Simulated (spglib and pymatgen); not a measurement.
Ce(NiAs)₂ in I4/mmm

```cif
data_As4Ce2Ni4
_chemical_formula_sum 'Ce2 Ni4 As4'
_space_group_name_H-M_alt 'I4/mmm'
_space_group_IT_number 139
_space_group_name_Hall '-I 4 2'
_cell_length_a 4.01429
_cell_length_b 4.01429
_cell_length_c 10.09279
_cell_angle_alpha 90.000
_cell_angle_beta 90.000
_cell_angle_gamma 90.000
loop_
_atom_site_label
_atom_site_type_symbol
_atom_site_symmetry_multiplicity
_atom_site_Wyckoff_symbol
_atom_site_fract_x
_atom_site_fract_y
_atom_site_fract_z
_atom_site_occupancy
Ce1 Ce 2 a 0.00000 0.00000 0.00000 1
Ni1 Ni 4 d 0.00000 0.50000 0.25000 1
As1 As 4 e 0.00000 0.00000 0.36656 1
```

Q: How many optical modes are there at Γ, of which symmetry, and which show in IR and Raman spectra?

A: Point group 4/mmm, 5 atoms in the primitive cell, 15 modes. Γ = A1g + B1g + 2Eg + 3A2u + 3Eu. Acoustic: A2u + Eu. IR active: 2A2u + 2Eu. Raman active: A1g + B1g + 2Eg. Silent: none. (Labels as in phonopy's character tables, standard setting.)

Coordinates from mp-21006 of the Materials Project (computed, not measured). (spglib and pymatgen; tolerance 0.01 Å.)
